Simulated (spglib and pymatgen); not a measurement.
## EuZnGa in C2/m

```cif
data_Eu4Ga4Zn4
_chemical_formula_sum 'Eu4 Zn4 Ga4'
_space_group_name_H-M_alt 'C2/m'
_space_group_IT_number 12
_space_group_name_Hall '-C 2y'
_cell_length_a 10.59789
_cell_length_b 4.58789
_cell_length_c 7.55769
_cell_angle_alpha 90.000
_cell_angle_beta 134.217
_cell_angle_gamma 90.000
loop_
_space_group_symop_operation_xyz
  'x, y, z'
  '-x, -y, -z'
  '-x, y, -z'
  'x, -y, z'
  'x+1/2, y+1/2, z'
  '-x+1/2, -y+1/2, -z'
  '-x+1/2, y+1/2, -z'
  'x+1/2, -y+1/2, z'
loop_
_atom_site_label
_atom_site_type_symbol
_atom_site_symmetry_multiplicity
_atom_site_Wyckoff_symbol
_atom_site_fract_x
_atom_site_fract_y
_atom_site_fract_z
_atom_site_occupancy
Eu1 Eu 4 i 0.04209 0.50000 0.29681 1
Zn1 Zn 4 i 0.16583 0.00000 0.72542 1
Ga1 Ga 4 i 0.16119 0.00000 0.10546 1
```

What layers does a cut along (010) meet, and what is the surface unit cell?

Surface mesh 7.558 Å × 7.597 Å, angle 91.3°, area 57.41 Å². The stacking repeats (up to a lateral shift) every 2.294 Å. Layers (atoms within 0.1 Å grouped), per mesh:

```
layer  height (Å)        atoms  gap to next (Å)
-----  ----------  -----------  ---------------
1            0.00  Eu2 Ga2 Zn2             2.29
```

Coordinates from mp-1225196 of the Materials Project (computed, not measured). Analysis: spglib and pymatgen, 0.01 Å.
